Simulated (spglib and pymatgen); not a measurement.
# K$_{2}$SO$_{4}$: one structure

This cell was written in a non-standard basis with a shifted origin.

```
K2SO4
1.0
    7.42959     0.00000     0.00000
    0.00000     5.73673     0.00000
    0.00000     0.00000    10.01582
K O S
8 16 4
Cartesian
  3.29510   2.45595   6.01009
  2.09500   5.32432   8.10781
  4.62403   2.45595   9.86458
  7.13872   5.32432   1.00218
  5.80979   5.32432   4.85667
  3.42393   5.32432   1.94647
  7.00989   2.45595   6.95438
  0.90923   2.45595   3.09990
  7.32312   2.45595   9.79828
  4.84944   4.11656   7.48282
  6.82549   5.32432   8.17411
  3.60833   2.45595   3.16620
  1.86958   3.66371   0.47375
  5.60095   2.45595   4.56010
  5.58438   3.66371   2.47491
  5.58438   1.24820   2.47491
  3.11070   5.32432   4.79037
  4.84944   0.79534   7.48282
  1.13465   0.79534   5.48166
  1.13465   4.11656   5.48166
  1.86958   1.24820   0.47375
  1.88615   2.45595   8.40437
  1.11808   5.32432   3.39646
  4.83287   5.32432   9.56801
  1.36571   2.45595   9.79547
  5.35332   5.32432   8.17692
  5.08050   2.45595   3.16901
  1.63852   5.32432   4.78756
```

Task: Find the space group, the conventional cell and the occupied Wyckoff positions.

Result: Orthorhombic, point group mmm, Pearson symbol oP28; the primitive cell holds 28 atoms. Sites, in one of the equivalent choices of origin:

Space group Pnma (No. 62); a = 7.430 Å, b = 5.737 Å, c = 10.016 Å, α = 90.00°, β = 90.00°, γ = 90.00°

| atom | site | symmetry | x | y | z |
|---|---|---|---|---|---|
| K | 4c | .m. | 0.0087 | 0.7500 | 0.2971 |
| K | 4c | .m. | 0.1702 | 0.2500 | 0.0877 |
| S | 4c | .m. | 0.2316 | 0.2500 | 0.4192 |
| O | 8d | 1 | 0.2995 | 0.0395 | 0.3499 |
| O | 4c | .m. | 0.1983 | 0.7500 | 0.0581 |
| O | 4c | .m. | 0.0335 | 0.2500 | 0.4189 |

The structure is the DFT-relaxed one (GGA, GGA+U or r2SCAN) of Materials Project entry mp-4529. Worked out with spglib and pymatgen to 0.01 Å.
